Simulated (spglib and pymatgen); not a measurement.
Space group I4/mmm (No. 139); a = b = 3.997 Å, c = 9.545 Å, α = β = γ = 90.00°

| atom | site | symmetry | x | y | z |
|---|---|---|---|---|---|
| Sm | 2a | 4/mmm | 0.0000 | 0.0000 | 0.0000 |
| Si | 4e | 4mm | 0.0000 | 0.0000 | 0.3702 |
| Ni | 4d | -4m2 | 0.0000 | 0.5000 | 0.2500 |

**Question.** How many optical modes are there at Γ, of which symmetry, and which show in IR and Raman spectra?

**Answer.** Point group 4/mmm, 5 atoms in the primitive cell, 15 modes. Γ = A1g + B1g + 2Eg + 3A2u + 3Eu. Acoustic: A2u + Eu. IR active: 2A2u + 2Eu. Raman active: A1g + B1g + 2Eg. Silent: none. (Labels as in phonopy's character tables, standard setting.)

**Question.** State what symmetry allows for the dielectric, piezoelectric and elastic tensors.

**Answer.** Point group: 4/mmm
Centre of inversion: yes
Chiral (Sohncke) group: no
Spontaneous polarisation: forbidden
Dielectric tensor: 2 independent; non-zero ε11, ε22, ε33
Piezoelectric tensor: all zero
Elastic tensor: 6 independent; non-zero C11, C12, C13, C22, C23, C33, C44, C55, C66

(Cartesian frame: a along x, b in the xy plane; Voigt indices.)

Structure: Materials Project mp-3939, relaxed with DFT. Worked out with spglib and pymatgen to 0.01 Å.
